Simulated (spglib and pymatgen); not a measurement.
The cell below is in an arbitrary setting: basis, origin, orientation and order of atoms are not standard.

```cif
data_P2S6Zn2
_chemical_formula_sum 'P2 S6 Zn2'
_space_group_name_H-M_alt 'P 1'
_space_group_IT_number 1
_cell_length_a 10.41024
_cell_length_b 6.01046
_cell_length_c 7.49260
_cell_angle_alpha 97.615
_cell_angle_beta 90.000
_cell_angle_gamma 30.002
loop_
_space_group_symop_operation_xyz
  'x, y, z'
loop_
_atom_site_label
_atom_site_type_symbol
_atom_site_fract_x
_atom_site_fract_y
_atom_site_fract_z
_atom_site_occupancy
P1 P 0.08637 0.68783 0.95500 1
P2 P 0.98493 0.89071 0.26104 1
S1 S 0.10962 0.31241 0.88422 1
S2 S 0.96168 0.26613 0.33182 1
S3 S 0.43854 0.31241 0.88422 1
S4 S 0.78068 0.29921 0.88442 1
S5 S 0.63276 0.26613 0.33182 1
S6 S 0.29062 0.27933 0.33162 1
Zn1 Zn 0.70261 0.78927 0.10802 1
Zn2 Zn 0.36869 0.78927 0.10802 1
```

### Question
Determine the space group and list the independent atoms.

### Answer
Monoclinic, point group 2/m, Pearson symbol mS20; the primitive cell holds 10 atoms. Sites, in one of the equivalent choices of origin:

Space group C2/m (No. 12); a = 6.011 Å, b = 10.410 Å, c = 7.493 Å, α = 90.00°, β = 105.37°, γ = 90.00°

| atom | site | symmetry | x | y | z |
|---|---|---|---|---|---|
| Zn | 4g | 2 | 0.0000 | 0.3330 | 0.0000 |
| P | 4i | m | 0.0507 | 0.0000 | 0.1530 |
| S | 8j | 1 | 0.2384 | 0.1645 | 0.2238 |
| S | 4i | m | 0.2450 | 0.5000 | 0.2236 |

The structure is the DFT-relaxed one (GGA, GGA+U or r2SCAN) of Materials Project entry mp-3342. Analysis: spglib and pymatgen, 0.01 Å.
